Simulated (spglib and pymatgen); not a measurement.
## Ce(SiIr)2: a form to analyse

This cell was written in a non-standard basis with a shifted origin.

```xyz
10
Lattice="-2.9254 -10.5180 -3.5874 -3.4346 -7.7002 -6.6068 4.6292 -2.2584 2.8466" Properties=species:S:1:pos:R:3 pbc="T T T"
Ce    -3.2773   -10.3180    -5.1201
Ce    -1.8069    -5.1392    -3.4026
Ir    -0.5329   -14.6814    -3.9201
Ir    -2.8475   -13.5522    -5.3434
Ir    -1.0431   -10.6097    -2.9017
Ir     0.5880    -7.1059    -2.7744
Si    -1.3848    -8.2932    -3.5497
Si    -0.8762   -12.3485    -4.5525
Si     0.4212    -5.3671    -1.1236
Si     0.9298    -9.4224    -2.1264
```

Find the space group, the conventional cell and the occupied Wyckoff positions.

Tetragonal, point group 4/mmm, Pearson symbol tP10; the primitive cell holds 10 atoms. Sites, in one of the equivalent choices of origin:

Space group P4/nmm, origin choice 1 (No. 129); a = 4.1613 Å, b = 4.1613 Å, c = 9.8703 Å, α = 90.00°, β = 90.00°, γ = 90.00°

```json
[
 {"atom": "Ce", "site": "2c", "symmetry": "4mm", "x": "0.5000", "y": "0.0000", "z": "0.2444"},
 {"atom": "Si", "site": "2c", "symmetry": "4mm", "x": "0.0000", "y": "0.5000", "z": "0.3706"},
 {"atom": "Si", "site": "2a", "symmetry": "-4m2", "x": "0.0000", "y": "0.0000", "z": "0.0000"},
 {"atom": "Ir", "site": "2c", "symmetry": "4mm", "x": "0.0000", "y": "0.5000", "z": "0.1271"},
 {"atom": "Ir", "site": "2b", "symmetry": "-4m2", "x": "0.5000", "y": "0.5000", "z": "0.5000"}
]
```

Coordinates from mp-21900 of the Materials Project (computed, not measured). Analysis: spglib and pymatgen, 0.01 Å.
